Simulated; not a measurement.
A user runs the unnamed code on a (001) slab of TaAs (parent structure as set up here; 6 atoms in the cell) and asks whether the run is sound. The aim is a self-consistent single point with DFT, PBEsol, plane waves, default PAW files made with PBE.

Cell that was meant: a = 3.4817 Å, b = 3.4817 Å, c = 20.6365 Å, α = 90.00°, β = 90.00°, γ = 120.00°.

Part of the input:

Input for the unnamed code:
```yaml
    - { symbol: As, position: [0.666667, 0.333333, 0.290747] }
    - { symbol: As, position: [0.666667, 0.333333, 0.458149] }
    - { symbol: As, position: [0.666667, 0.333333, 0.625552] }
basis:
  ecutwfc: 30
kpoints:
  mp_grid: { grid: [6, 6, 1] }
hamiltonian:
```

The program printed (abridged):

```
   [... lines left out ...]
PAW frozen core: As, regenerated for the run's functional, and the local potential with it
Initial density: superposition of atomic densities (neutral atoms: chi_scale 0, normalization atom), corrected by the library's trained network
Initial wavefunctions: pseudopotential atomic-orbital guess
Eigensolver: davidson
Functional: x = pbesol(κ = 0.804, μ = 0.12345679012345678), c = pbesol(β = 0.046)
SCF iter   1: F=—  HF=-41743.940228 eV  |F-HF|=—  |Δ(HF+E_count)|=         —  Δρ=1.22e0  dr2=5.77e3  ethr=1.77e-3  ⟨swp⟩=1.0  Hψ=584  notcnv=0
all-band conjugate gradients solve this SCF's bands
preconditioner: auto → LDOS
SCF iter   2: F=—  HF=-38031.984395 eV  |F-HF|=—  |Δ(HF+E_count)|=    3.71e3  Δρ=2.06e-1  dr2=6.70e2  ethr=1.77e-3  ⟨swp⟩=5.6  Hψ=1601  notcnv=0  defer=3
   [... lines left out ...]
SCF iter  13: F=—  HF=-37743.845070 eV  |F-HF|=—  |Δ(HF+E_count)|=   1.46e-6  Δρ=1.48e-5  dr2=8.89e-7  ethr=4.38e-9  ⟨swp⟩=3.9  Hψ=649  notcnv=0  defer=19
SCF iter  14: F=—  HF=-37743.845070 eV  |F-HF|=—  |Δ(HF+E_count)|=   2.84e-7  Δρ=5.45e-6  dr2=1.30e-7  ethr=1.06e-9  ⟨swp⟩=3.0  Hψ=529  notcnv=0  defer=19
SCF iter  15: F=-37743.845070 eV  HF=-37743.845070 eV  |F-HF|=2.23e-9  |Δ(HF+E_count)|=   5.94e-8  Δρ=6.63e-7  dr2=3.16e-9  ethr=1.19e-10  ⟨swp⟩=19.4  Hψ=2660  notcnv=0
SCF 1 converged in 15 iterations: F = -37743.845070 eV  dr2 = 3.16e-9
Free energy (F): -37743.845070 eV
Internal energy: -37743.793147 eV  (E = F + TS)
E sigma→0 (E₀):  -37743.819109 eV
Entropy (-TS):   -0.051923 eV (-8.654 meV/atom)
Fermi energy:    27.732589 eV
--- Forces (eV/Å), atoms counted from 1 ---
  atom   1  Ta    -0.00000000     0.00000000  -182.72866874
  atom   2  Ta     0.00000000    -0.00000000    55.71822482
  atom   3  Ta     0.00000000    -0.00000000   327.17905226
  atom   4  As    -0.00000000     0.00000000  -347.95890104
  atom   5  As    -0.00000000     0.00000000   -63.86530386
  atom   6  As     0.00000000     0.00000000   211.65100269
--- Stress (GPa, compression-positive) ---
    -1775.561601       0.000000      -0.000000
        0.000000   -1775.561601       0.000000
       -0.000000       0.000000   -1623.750472
  P = ⅓ Tr σ = -1724.9579 GPa (-17249.579 kbar)
  The stress holds no Pulay correction (an occupied level lies too near the plane-wave cutoff): it is that at fixed plane waves, as pw.x and ABINIT print it
```

Question: Can these results be used? Check the input.

Answer: The run is not sound. The fault is this: a cutoff meant in Ry typed as a bare number, read as eV. A bare number is read in the key's own unit, and eV, Ry (13.6 eV) and Ha (27.2 eV) lie far apart, so the setting ends up far from the one that was meant. To fix it, convert the value to the unit that the key expects. The run converged in 15 iterations without an error; against the sound input the free energy rises by 1020 eV/atom and the largest force goes from 1.305 to 348.0 eV/Å.

The sound input it was made from differs as follows (other fixes are possible):
```diff
-basis:
-  ecutwfc: 30
```

With that input, the run converged in 9 iterations: free energy E − TS (on the zero of these files) -43857.9382 eV; Fermi level (on the code's own zero) 5.47 eV; pressure averaged over the cell with its vacuum -6.45 GPa; largest force (vector length) 1.305 eV/Å (DFT, PBEsol, plane waves, default PAW files made with PBE).

On the sound input: the starting cell was generated: these elements placed on a structure prototype, without a prior relaxation; it need not be a known phase or ordering of this composition. The slab is cut from that crystal, and its faces are unrelaxed. Its lattice was rescaled in the plane by a random factor within 2.5 % of one. Spin-orbit coupling is off. Spin polarisation is off. The two faces of this cut differ, and no dipole correction was used. Forces in this geometry exceed 1 eV/Å.
